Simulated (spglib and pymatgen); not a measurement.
Space group P6/mmm (No. 191); a = b = 8.863 Å, c = 4.023 Å, α = β = 90.00°, γ = 120.00°

| atom | site | symmetry | x | y | z |
|---|---|---|---|---|---|
| Lu | 1a | 6/mmm | 0.0000 | 0.0000 | 0.0000 |
| Lu | 2d | -6m2 | 0.3333 | 0.6667 | 0.5000 |
| Al | 3f | mmm | 0.0000 | 0.5000 | 0.0000 |
| Al | 6k | m2m | 0.2980 | 0.2980 | 0.5000 |
| Ni | 6l | mm2 | 0.1806 | 0.3613 | 0.0000 |

**Question.** Do the factor-group analysis of the Γ-point phonons.

**Answer.** Point group 6/mmm, 18 atoms in the primitive cell, 54 modes. Γ = 2A1g + 2A2g + 2B1g + B2g + 2E1g + 5E2g + 5A2u + 3B1u + 3B2u + 8E1u + 3E2u. Acoustic: A2u + E1u. IR active: 4A2u + 7E1u. Raman active: 2A1g + 2E1g + 5E2g. Silent: 2A2g + 2B1g + B2g + 3B1u + 3B2u + 3E2u. (Labels as in phonopy's character tables, standard setting.)

**Question.** Which tensor components does the point group allow?

**Answer.** 
| Quantity | Value |
|---|---|
| Point group | 6/mmm |
| Centre of inversion | yes |
| Chiral (Sohncke) group | no |
| Spontaneous polarisation | forbidden |
| Dielectric tensor | 2 independent; non-zero ε11, ε22, ε33 |
| Piezoelectric tensor | all zero |
| Elastic tensor | 5 independent; non-zero C11, C12, C13, C22, C23, C33, C44, C55, C66 |

(Cartesian frame: a along x, b in the xy plane; Voigt indices.)

Structure: Materials Project mp-1189515, relaxed with DFT. By spglib and pymatgen, symprec 0.01 Å.
